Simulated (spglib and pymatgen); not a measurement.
The cell below is in an arbitrary setting: basis, origin, orientation and order of atoms are not standard.

```cif
data_Ca8Ge4
_chemical_formula_sum 'Ca8 Ge4'
_space_group_name_H-M_alt 'P 1'
_space_group_IT_number 1
_cell_length_a 4.85147
_cell_length_b 9.01366
_cell_length_c 12.77828
_cell_angle_alpha 134.861
_cell_angle_beta 67.687
_cell_angle_gamma 90.000
loop_
_space_group_symop_operation_xyz
  'x, y, z'
loop_
_atom_site_label
_atom_site_type_symbol
_atom_site_fract_x
_atom_site_fract_y
_atom_site_fract_z
_atom_site_occupancy
Ca1 Ca 0.09019 0.96557 0.98108 1
Ca2 Ca 0.89901 0.80919 0.67226 1
Ca3 Ca 0.72644 0.58381 0.34483 1
Ca4 Ca 0.59019 0.11801 0.48108 1
Ca5 Ca 0.26276 0.19095 0.30851 1
Ca6 Ca 0.39901 0.65675 0.17226 1
Ca7 Ca 0.76276 0.54749 0.80851 1
Ca8 Ca 0.22644 0.22727 0.84483 1
Ge1 Ge 0.49112 0.53864 0.58015 1
Ge2 Ge 0.99112 0.74308 0.08015 1
Ge3 Ge 0.49808 0.23612 0.07319 1
Ge4 Ge 0.99808 0.03168 0.57319 1
```

Question: What is the symmetry of this crystal? Give space group, standard cell and sites.

Answer: Orthorhombic, point group mmm, Pearson symbol oP12; the primitive cell holds 12 atoms. Sites, in one of the equivalent choices of origin:

Space group Pnma (No. 62); a = 7.649 Å, b = 4.851 Å, c = 9.014 Å, α = β = γ = 90.00°

```csv
atom,site,symmetry,x,y,z
Ca,4c,.m.,0.1544,0.2500,0.5762
Ca,4c,.m.,0.0182,0.2500,0.1783
Ge,4c,.m.,0.2465,0.7500,0.3978
```

The structure is the DFT-relaxed one (GGA, GGA+U or r2SCAN) of Materials Project entry mp-304. (spglib and pymatgen; tolerance 0.01 Å.)
